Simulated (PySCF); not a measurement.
Gas-phase reaction: 2 HOBr ⇌ Br₂ + 2 OH

Computed with PySCF (xtb for GFN2) and rigid-rotor harmonic-oscillator thermochemistry at 1 bar. † marks an energy on the PBE0/def2-TZVP geometry and frequencies; other levels use their own. MP2 freezes the core. 6-31G* has spherical d functions here. Open shells (unrestricted): OH (multiplicity 2); the rest are closed-shell singlets. GFN2 has no spin-polarisation term. Spin-orbit splitting is ignored; it lowers the true energy and changes the entropy of OH. B3LYP is the form with VWN-RPA correlation. Br: all electrons, no relativistic terms. MP2 isn't extrapolated to the basis-set limit.

```json
[
 {"level": "B3LYP/def2-TZVP†", "ΔH°(298 K), kJ": "___"},
 {"level": "GFN2-xTB", "ΔH°(298 K), kJ": "___"},
 {"level": "HF/6-31G*", "ΔH°(298 K), kJ": "-30"},
 {"level": "MP2/def2-SVP†", "ΔH°(298 K), kJ": "___"},
 {"level": "MP2/def2-TZVPP†", "ΔH°(298 K), kJ": "260"},
 {"level": "ωB97X-V/def2-TZVP†", "ΔH°(298 K), kJ": "227"}
]
```

What belongs in the gaps?


- B3LYP/def2-TZVP†, ΔH°(298 K), kJ: 214
- GFN2-xTB, ΔH°(298 K), kJ: 492
- MP2/def2-SVP†, ΔH°(298 K), kJ: 214
